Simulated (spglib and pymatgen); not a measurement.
Space group R-3, hexagonal axes (No. 148); a = b = 5.173 Å, c = 13.756 Å, α = β = 90.00°, γ = 120.00°

```csv
atom,site,symmetry,x,y,z
Cu,3b,-3.,0.0000,0.0000,0.5000
Sn,3a,-3.,0.0000,0.0000,0.0000
F,18f,1,0.0424,0.3326,0.0830
```

Problem. Treat the ions as point charges Cu +2, Sn +4, F -1: what are the Madelung potentials and the lattice sum per formula unit?

Solution. Ewald energy -135.63 eV per CuSnF6 (-13087 kJ/mol). Potentials: Cu (3b) -23.10 V, Sn (3a) -36.62 V, F (18f) 13.10 V (zero of potential: the cell average). This is the point-charge term alone, without repulsion, polarisation or covalency.

Structure: Materials Project mp-13906, relaxed with DFT. (spglib and pymatgen; tolerance 0.01 Å.)
